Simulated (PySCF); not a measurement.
Gas-phase reaction: H2O + Br2 = HOBr + HBr

Energies from PySCF, thermal terms from the rigid-rotor harmonic-oscillator model, ideal gas at 1 bar. † marks an energy on the PBE0/def2-TZVP geometry and frequencies; other levels use their own. CCSD(T) freezes the core. 6-31G* has spherical d functions here. All species are closed-shell singlets. B3LYP is the form with VWN-RPA correlation. Br: all electrons, no relativistic terms. CCSD(T) isn't extrapolated to the basis-set limit.

```csv
level,"ΔH°(298 K), kJ"
B3LYP/6-31G*,91
B3LYP/def2-TZVP†,___
BLYP/def2-TZVP†,95
CCSD(T)/def2-SVP†,94
CCSD(T)/def2-TZVPP†,___
HF/6-31G*,___
HF/def2-TZVP†,112
PBE/def2-SVP,___
PBE/def2-TZVP†,98
r2SCAN/def2-TZVP†,99
LDA/def2-TZVP†,97
```

Problem. Some entries are withheld; supply them.

Solution. 
- B3LYP/def2-TZVP†, ΔH°(298 K), kJ: 101
- CCSD(T)/def2-TZVPP†, ΔH°(298 K), kJ: 99
- HF/6-31G*, ΔH°(298 K), kJ: 106
- PBE/def2-SVP, ΔH°(298 K), kJ: 86
